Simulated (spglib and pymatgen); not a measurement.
Input:

```
La7P12Pd17
1.0
   12.38232    -2.06171     0.00000
   12.38232     2.06171     0.00000
   -5.22273     0.00000    12.74625
La P Pd
7 12 17
Direct
  0.50000   0.50000   0.50000
  0.36510   0.36510   0.99960
  0.63490   0.63490   0.00040
  0.23350   0.23350   0.68630
  0.76650   0.76650   0.31370
  0.41750   0.41750   0.73750
  0.58250   0.58250   0.26250
  0.06020   0.06020   0.07380
  0.93980   0.93980   0.92620
  0.88720   0.88720   0.17260
  0.11280   0.11280   0.82740
  0.18800   0.18800   0.38100
  0.81200   0.81200   0.61900
  0.36450   0.36450   0.42060
  0.63550   0.63550   0.57940
  0.01070   0.01070   0.32770
  0.98930   0.98930   0.67230
  0.23360   0.23360   0.11800
  0.76640   0.76640   0.88200
  0.83880   0.83880   0.80690
  0.16120   0.16120   0.19310
  0.02590   0.02590   0.87470
  0.97410   0.97410   0.12530
  0.89040   0.89040   0.54180
  0.10960   0.10960   0.45820
  0.50000   0.50000   0.00000
  0.54780   0.54780   0.74580
  0.45220   0.45220   0.25420
  0.29690   0.29690   0.51330
  0.70310   0.70310   0.48670
  0.66560   0.66560   0.77790
  0.33440   0.33440   0.22210
  0.90630   0.90630   0.35480
  0.09370   0.09370   0.64520
  0.21820   0.21820   0.92920
  0.78180   0.78180   0.07080
```

### Question
What is the symmetry of this crystal? Give space group, standard cell and sites.

### Answer
Monoclinic, point group 2/m, Pearson symbol mS72; the primitive cell holds 36 atoms. Sites, in one of the equivalent choices of origin:

Space group C2/m (No. 12); a = 24.7646 Å, b = 4.1234 Å, c = 13.7748 Å, α = γ = 90.00°, β = 112.28°

| atom | site | symmetry | x | y | z |
|---|---|---|---|---|---|
| La | 2d | 2/m | 0.0000 | 0.5000 | 0.5000 |
| La | 4i | m | 0.1349 | 0.5000 | 0.0004 |
| La | 4i | m | 0.2335 | 0.0000 | 0.6863 |
| La | 4i | m | 0.0825 | 0.5000 | 0.2625 |
| P | 4i | m | 0.0602 | 0.0000 | 0.0738 |
| P | 4i | m | 0.1128 | 0.0000 | 0.8274 |
| P | 4i | m | 0.1880 | 0.0000 | 0.3810 |
| P | 4i | m | 0.3645 | 0.0000 | 0.4206 |
| P | 4i | m | 0.0107 | 0.0000 | 0.3277 |
| P | 4i | m | 0.2336 | 0.0000 | 0.1180 |
| Pd | 4i | m | 0.1612 | 0.0000 | 0.1931 |
| Pd | 4i | m | 0.0259 | 0.0000 | 0.8747 |
| Pd | 4i | m | 0.1096 | 0.0000 | 0.4582 |
| Pd | 2b | 2/m | 0.0000 | 0.5000 | 0.0000 |
| Pd | 4i | m | 0.4522 | 0.0000 | 0.2542 |
| Pd | 4i | m | 0.2969 | 0.0000 | 0.5133 |
| Pd | 4i | m | 0.3344 | 0.0000 | 0.2221 |
| Pd | 4i | m | 0.0937 | 0.0000 | 0.6452 |
| Pd | 4i | m | 0.2818 | 0.5000 | 0.0708 |

The structure is the DFT-relaxed one (GGA, GGA+U or r2SCAN) of Materials Project entry mp-680525. (spglib and pymatgen; tolerance 0.01 Å.)
